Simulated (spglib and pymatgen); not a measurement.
# Ce2Te3 in Pnma

```cif
data_Ce8Te12
_chemical_formula_sum 'Ce8 Te12'
_space_group_name_H-M_alt 'Pnma'
_space_group_IT_number 62
_space_group_name_Hall '-P 2ac 2n'
_cell_length_a 12.38078
_cell_length_b 4.48214
_cell_length_c 12.15455
_cell_angle_alpha 90.000
_cell_angle_beta 90.000
_cell_angle_gamma 90.000
loop_
_atom_site_label
_atom_site_type_symbol
_atom_site_symmetry_multiplicity
_atom_site_Wyckoff_symbol
_atom_site_fract_x
_atom_site_fract_y
_atom_site_fract_z
_atom_site_occupancy
Ce1 Ce 4 c 0.48849 0.25000 0.18707 1
Ce2 Ce 4 c 0.19359 0.75000 0.00259 1
Te1 Te 4 c 0.04525 0.25000 0.87465 1
Te2 Te 4 c 0.12099 0.75000 0.44402 1
Te3 Te 4 c 0.22732 0.25000 0.19988 1
```

Q: What layers does a cut along (010) meet, and what is the surface unit cell?

A: Surface mesh 12.155 Å × 12.381 Å, angle 90.0°, area 150.48 Å². The stacking repeats (up to a lateral shift) every 4.482 Å. Layers (atoms within 0.1 Å grouped), per mesh:

```
layer  height (Å)    atoms  gap to next (Å)
-----  ----------  -------  ---------------
1            0.00  Ce4 Te6             2.24
2            2.24  Ce4 Te6             2.24
```

The structure is the DFT-relaxed one (GGA, GGA+U or r2SCAN) of Materials Project entry mp-1188216. Analysis: spglib and pymatgen, 0.01 Å.
